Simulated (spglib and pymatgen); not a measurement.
**FeNi$_{3}$ in I4/mmm**

Space group I4/mmm (No. 139); a = b = 3.534 Å, c = 7.079 Å, α = β = γ = 90.00°

```csv
atom,site,symmetry,x,y,z
Fe,2a,4/mmm,0.0000,0.0000,0.0000
Ni,2b,4/mmm,0.0000,0.0000,0.5000
Ni,4d,-4m2,0.0000,0.5000,0.2500
```

Problem. Expand the sites to the full conventional cell.

Solution. 8 atoms, in fractional coordinates:

| atom | x | y | z |
|---|---|---|---|
| Fe | 0.0000 | 0.0000 | 0.0000 |
| Fe | 0.5000 | 0.5000 | 0.5000 |
| Ni | 0.0000 | 0.0000 | 0.5000 |
| Ni | 0.5000 | 0.5000 | 0.0000 |
| Ni | 0.0000 | 0.5000 | 0.2500 |
| Ni | 0.0000 | 0.5000 | 0.7500 |
| Ni | 0.5000 | 0.0000 | 0.2500 |
| Ni | 0.5000 | 0.0000 | 0.7500 |

The structure is the DFT-relaxed one (GGA, GGA+U or r2SCAN) of Materials Project entry mp-1007855. Analysis: spglib and pymatgen, 0.01 Å.
